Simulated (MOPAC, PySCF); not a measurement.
C$_{3}$H$_{6}$F$_{2}$, SMILES `CCC(F)F` (C–C–C–F torsion 179°), neutral singlet in the gas phase. 

Z-matrix (Å, degrees):
```
C
H 1 1.0924
H 1 1.0925 2 107.41
C 1 1.5064 2 107.30 3 115.25
F 4 1.3706 1 110.33 2 -56.54
F 4 1.3725 5 106.84 1 120.19
H 4 1.0934 5 107.57 6 114.89
C 1 1.5261 2 110.77 3 -121.55
H 8 1.0899 1 110.47 2 59.07
H 8 1.0900 9 108.11 1 -121.72
H 8 1.0924 9 107.68 10 -116.49
```
Charge 0, multiplicity 1.

All levels are single points at this geometry (B3LYP-D3(BJ)/def2-TZVP); Pople sets use spherical d functions. Orbital energies aren't observables, and empty levels follow the basis.

PBE-D3(BJ)/def2-TZVP in PySCF gives HOMO (eV) = -7.72.

Q: Estimate the HOMO (eV) from each of these levels: B3LYP-D3(BJ)/def2-TZVP in PySCF; B3LYP/3-21G in PySCF; B3LYP/6-31G* in PySCF; BP86/6-31G* in PySCF; M06-2X/6-31G* in PySCF; SVWN5/6-31G* in PySCF; HF/3-21G in PySCF; HF/6-31G* in PySCF; AM1 in MOPAC; PM3 in MOPAC; PM6 in MOPAC; PM7 in MOPAC.

A: 
| level | HOMO (eV) |
|---|---|
| B3LYP-D3(BJ)/def2-TZVP in PySCF | -9.23 |
| B3LYP/3-21G in PySCF | -8.50 |
| B3LYP/6-31G* in PySCF | -8.78 |
| BP86/6-31G* in PySCF | -7.34 |
| M06-2X/6-31G* in PySCF | -10.71 |
| SVWN5/6-31G* in PySCF | -7.32 |
| HF/3-21G in PySCF | -13.26 |
| HF/6-31G* in PySCF | -13.39 |
| AM1 in MOPAC | -11.77 |
| PM3 in MOPAC | -12.46 |
| PM6 in MOPAC | -12.34 |
| PM7 in MOPAC | -12.36 |
